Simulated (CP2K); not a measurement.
# Worked example: self-consistent single point of YbAl₂Ga₂ (P1, 5 atoms in the cell) in CP2K

Method of the run: LDA (Pade form), GPW, DZVP-MOLOPT-SR-GTH basis, GTH-PADE potentials (GTH_POTENTIALS) run with CP2K 2026.2.

This input was run:

```
&GLOBAL
  PROJECT yb(alga)2
  RUN_TYPE ENERGY_FORCE
  PRINT_LEVEL LOW
&END GLOBAL
&FORCE_EVAL
  METHOD Quickstep
  STRESS_TENSOR ANALYTICAL
  &DFT
    BASIS_SET_FILE_NAME BASIS_MOLOPT
    BASIS_SET_FILE_NAME BASIS_MOLOPT_UCL
    POTENTIAL_FILE_NAME GTH_POTENTIALS
    &QS
      METHOD GPW
      EPS_DEFAULT 1E-10
    &END QS
    &MGRID
      CUTOFF 800
      REL_CUTOFF 50
      NGRIDS 5
    &END MGRID
    &SCF
      SCF_GUESS ATOMIC
      EPS_SCF 1E-6
      MAX_SCF 100
      ADDED_MOS 10
      &DIAGONALIZATION
        ALGORITHM STANDARD
      &END DIAGONALIZATION
      &MIXING
        METHOD BROYDEN_MIXING
        ALPHA 0.3
        NBUFFER 12
      &END MIXING
      &SMEAR ON
        METHOD FERMI_DIRAC
        ELECTRONIC_TEMPERATURE [K] 1160.45
      &END SMEAR
    &END SCF
    &KPOINTS
      SCHEME MONKHORST-PACK 4 4 5
      GAMMA_CENTERED T
    &END KPOINTS
    &XC
      &XC_FUNCTIONAL PADE
      &END XC_FUNCTIONAL
    &END XC
    &PRINT
      &MO
        EIGENVALUES T
        OCCUPATION_NUMBERS T
        NDIGITS 8
        FILENAME mo
        &EACH
          QS_SCF 0
        &END EACH
        ADD_LAST NUMERIC
      &END MO
      &MULLIKEN OFF
      &END MULLIKEN
    &END PRINT
  &END DFT
  &SUBSYS
    &CELL
      A 6.23777200 0.00000000 0.00000000
      B 3.33519400 5.27126900 0.00000000
      C -4.78648300 -2.63563500 3.00878900
      PERIODIC XYZ
    &END CELL
    &COORD
      SCALED
      Yb       0.00009500    -0.01033900    -0.00998600
      Al       0.75336200     0.24369400     0.49245600
      Al       0.27266200     0.76828600     0.53347200
      Ga       0.59450900     0.61418200    -0.00931000
      Ga       0.37937200     0.38417700    -0.00663200
    &END COORD
    &KIND Yb
      BASIS_SET DZVP-MOLOPT-SR-GTH
      POTENTIAL GTH-PADE-q24
    &END KIND
    &KIND Al
      BASIS_SET DZVP-MOLOPT-SR-GTH
      POTENTIAL GTH-PADE-q3
    &END KIND
    &KIND Ga
      BASIS_SET DZVP-MOLOPT-SR-GTH
      POTENTIAL GTH-PADE-q13
    &END KIND
  &END SUBSYS
  &PRINT
    &FORCES ON
    &END FORCES
    &STRESS_TENSOR ON
    &END STRESS_TENSOR
  &END PRINT
&END FORCE_EVAL
```

Output, abridged:

```
 GLOBAL| Method name                                                        CP2K
 GLOBAL| Project name                                                  yb(alga)2
 GLOBAL| Run type                                                   ENERGY_FORCE

 TOTAL NUMBERS AND MAXIMUM NUMBERS

  Total number of            - Atomic kinds:                                   3
                             - Atoms:                                          5
                             - Shell sets:                                     5
                             - Shells:                                        34
                             - Primitive Cartesian functions:                 28
                             - Cartesian basis functions:                    144
                             - Spherical basis functions:                    118

  Maximum angular momentum of- Orbital basis functions:                        4
                             - Local part of the GTH pseudopotential:          2
                             - Non-local part of the GTH pseudopotential:      4

 SCF PARAMETERS         Density guess:                                    ATOMIC
                        max_scf:                                             100
                        max_diis:                                              4
                        eps_scf:                                        1.00E-06
                        eps_diis:                                       1.00E-01
                        eps_eigval:                                     1.00E-05
                        level_shift [a.u.]:                             0.000000
                        added MOs                                        10    0
                        Mixing method:                            BROYDEN_MIXING
                                                charge density mixing in g-space
                        Smear method:                                FERMI_DIRAC
                        Electronic temperature [K]:                       1160.5
                        Electronic temperature [a.u.]:                  3.67E-03
                        Accuracy threshold:                             1.00E-10
                        No outer SCF

 Extrapolation method: initial_guess

 Number of electrons:                                                         56
 Number of occupied orbitals:                                                 28
 Number of molecular orbitals:                                                38

 Number of orbital functions:                                                118
 Number of independent orbital functions:                                    118

 SCF WAVEFUNCTION OPTIMIZATION

  Step     Update method      Time    Convergence         Total energy    Change
     1 NoMix/Diag. 0.30E+00      -     1.75572950      -388.0433020928 -3.88E+02
     2 Broy./Diag. 0.30E+00      -     1.79718992      -414.6713480479 -2.66E+01
     3 Broy./Diag. 0.30E+00      -     1.44996578      -362.3349237405  5.23E+01
     4 Broy./Diag. 0.30E+00      -     0.17559780      -375.3805585209 -1.30E+01
     5 Broy./Diag. 0.30E+00      -     0.67563939      -380.9082470854 -5.53E+00
     6 Broy./Diag. 0.30E+00      -     0.13151667      -386.5195443094 -5.61E+00
     7 Broy./Diag. 0.30E+00      -     0.13152800      -390.5068967412 -3.99E+00
   [... 10 lines left out ...]
    18 Broy./Diag. 0.30E+00      -     0.00010384      -387.4474707619  9.90E-02
    19 Broy./Diag. 0.30E+00      -     0.00001803      -387.4506912618 -3.22E-03
    20 Broy./Diag. 0.30E+00      -     0.00001851      -387.4512621956 -5.71E-04
    21 Broy./Diag. 0.30E+00      -     0.00000337      -387.4505603367  7.02E-04
    22 Broy./Diag. 0.30E+00      -     0.00000051      -387.4504584053  1.02E-04

  *** SCF run converged in    22 steps ***

  Electronic density on regular grids:        -55.9999996299        0.0000003701
  Core density on regular grids:               55.9999999953       -0.0000000047
  Total charge density on r-space grids:        0.0000003654
  Total charge density g-space grids:           0.0000003654

  Overlap energy of the core charge distribution:               0.00000000092825
  Self energy of the core charge distribution:               -530.84482775277058
  Core Hamiltonian energy:                                    155.45907621356767
  Hartree energy:                                              30.50548445892125
  Exchange-correlation energy:                                -42.56629718820933
  Electronic entropic energy:                                  -0.00389412792909
  Fermi energy:                                                 0.24690761776022

  Total energy:                                              -387.45045840526046
  Total energy (extrapolated to T->0):                       -387.44851134129590

 ENERGY| Total FORCE_EVAL ( QS ) energy [hartree]           -387.450466929028210

 FORCES| Atomic forces [hartree/bohr]
 FORCES|   Atom     x               y               z               |f|
 FORCES|      1 -7.55621585E-05  2.14717726E-03  5.02188722E-04   2.20641641E-03
 FORCES|      2 -6.35208353E-03  9.38496233E-04  3.45954242E-03   7.29370784E-03
 FORCES|      3 -4.73607764E-03 -1.96630912E-03 -1.17093939E-02   1.27830634E-02
 FORCES|      4  8.41458135E-03 -5.18410966E-03  2.66685672E-03   1.02368109E-02
 FORCES|      5  2.75698687E-03  4.07088375E-03  5.08088026E-03   7.07024860E-03
 FORCES| Sum     7.84488704E-06  6.13846475E-06  7.41796122E-08
 FORCES| Total atomic force                                       9.96135055E-06

 STRESS| Analytical stress tensor [bar]
 STRESS|                        x                   y                   z
 STRESS|      x       -6.09226130602E+04   8.80024707247E+03   4.29611803954E+03
 STRESS|      y        8.80024707247E+03  -5.05790749856E+04   4.01478866625E+03
 STRESS|      z        4.29611803954E+03   4.01478866625E+03  -5.34928661425E+04
 STRESS| 1/3 Trace                                            -5.49981847294E+04
```

The run converged in 22 iterations.

The starting cell comes from a database of computed structures (which also holds hypothetical and non-ambient phases and stackings), without a prior relaxation at this level. Its atoms were displaced at random from the sites of space group no. 139. Spin polarisation is off. Values carry the incompleteness of an atom-centred basis. With a pressure of about -5 GPa the cell is away from its equilibrium volume at this level.

Cost on one core of a shared machine: roughly 5 min.
